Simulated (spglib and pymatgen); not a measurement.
Space group C2/m (No. 12); a = 11.402 Å, b = 6.834 Å, c = 8.169 Å, α = 90.00°, β = 133.77°, γ = 90.00°

| atom | site | symmetry | x | y | z |
|---|---|---|---|---|---|
| Ti | 4h | 2 | 0.5000 | 0.2434 | 0.5000 |
| Ti | 4i | m | 0.2598 | 0.0000 | 0.0031 |
| Ni | 2a | 2/m | 0.0000 | 0.0000 | 0.0000 |
| S | 4i | m | 0.0343 | 0.0000 | 0.3265 |
| S | 4i | m | 0.0439 | 0.5000 | 0.3347 |
| S | 8j | 1 | 0.2068 | 0.2447 | 0.1669 |

Describe the stacking of atomic layers parallel to (011) and the surface mesh of an ideal cut.

Surface mesh 10.651 Å × 10.703 Å, angle 115.5°, area 102.93 Å². The stacking repeats (up to a lateral shift) every 2.233 Å. Layers (atoms within 0.1 Å grouped), per mesh:

```
layer  height (Å)   atoms  gap to next (Å)
-----  ----------  ------  ---------------
1            0.02      S2             0.37
2            0.39  Ti2 Ni             0.37
3            0.77      S2             0.39
4            1.15      S2             0.36
5            1.51     Ti2             0.36
6            1.87      S2             0.39
```

The structure is the DFT-relaxed one (GGA, GGA+U or r2SCAN) of Materials Project entry mp-1104366. Analysis: spglib and pymatgen, 0.01 Å.
